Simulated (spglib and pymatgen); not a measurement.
Space group Cmcm (No. 63); a = 18.335 Å, b = 5.677 Å, c = 5.666 Å, α = 90.00°, β = 90.00°, γ = 90.00°

| atom | site | symmetry | x | y | z |
|---|---|---|---|---|---|
| Li | 8e | 2.. | 0.2616 | 0.0000 | 0.0000 |
| Sr | 4c | m2m | 0.0000 | 0.7449 | 0.2500 |
| Nb | 8g | ..m | 0.1154 | 0.2462 | 0.2500 |
| O | 8e | 2.. | 0.3837 | 0.0000 | 0.0000 |
| O | 8e | 2.. | 0.0948 | 0.0000 | 0.0000 |
| O | 8g | ..m | 0.2182 | 0.2189 | 0.2500 |
| O | 4c | m2m | 0.0000 | 0.2970 | 0.2500 |

Question: Expand the sites to the full conventional cell.

Answer: 48 atoms, in fractional coordinates:

```tsv
atom	x	y	z
Li	0.2384	0.5000	0.0000
Li	0.2384	0.5000	0.5000
Li	0.2616	0.0000	0.0000
Li	0.2616	0.0000	0.5000
Li	0.7384	0.0000	0.0000
Li	0.7384	0.0000	0.5000
Li	0.7616	0.5000	0.0000
Li	0.7616	0.5000	0.5000
Sr	0.0000	0.2551	0.7500
Sr	0.0000	0.7449	0.2500
Sr	0.5000	0.2449	0.2500
Sr	0.5000	0.7551	0.7500
Nb	0.1154	0.2462	0.2500
Nb	0.1154	0.7538	0.7500
Nb	0.3846	0.2538	0.7500
Nb	0.3846	0.7462	0.2500
Nb	0.6154	0.2538	0.7500
Nb	0.6154	0.7462	0.2500
Nb	0.8846	0.2462	0.2500
Nb	0.8846	0.7538	0.7500
O	0.1163	0.5000	0.0000
O	0.1163	0.5000	0.5000
O	0.3837	0.0000	0.0000
O	0.3837	0.0000	0.5000
O	0.6163	0.0000	0.0000
O	0.6163	0.0000	0.5000
O	0.8837	0.5000	0.0000
O	0.8837	0.5000	0.5000
O	0.0948	0.0000	0.0000
O	0.0948	0.0000	0.5000
O	0.4052	0.5000	0.0000
O	0.4052	0.5000	0.5000
O	0.5948	0.5000	0.0000
O	0.5948	0.5000	0.5000
O	0.9052	0.0000	0.0000
O	0.9052	0.0000	0.5000
O	0.2182	0.2189	0.2500
O	0.2182	0.7811	0.7500
O	0.2818	0.2811	0.7500
O	0.2818	0.7189	0.2500
O	0.7182	0.2811	0.7500
O	0.7182	0.7189	0.2500
O	0.7818	0.2189	0.2500
O	0.7818	0.7811	0.7500
O	0.0000	0.2970	0.2500
O	0.0000	0.7030	0.7500
O	0.5000	0.2030	0.7500
O	0.5000	0.7970	0.2500
```

Structure: Materials Project mp-557857, relaxed with DFT. By spglib and pymatgen, symprec 0.01 Å.
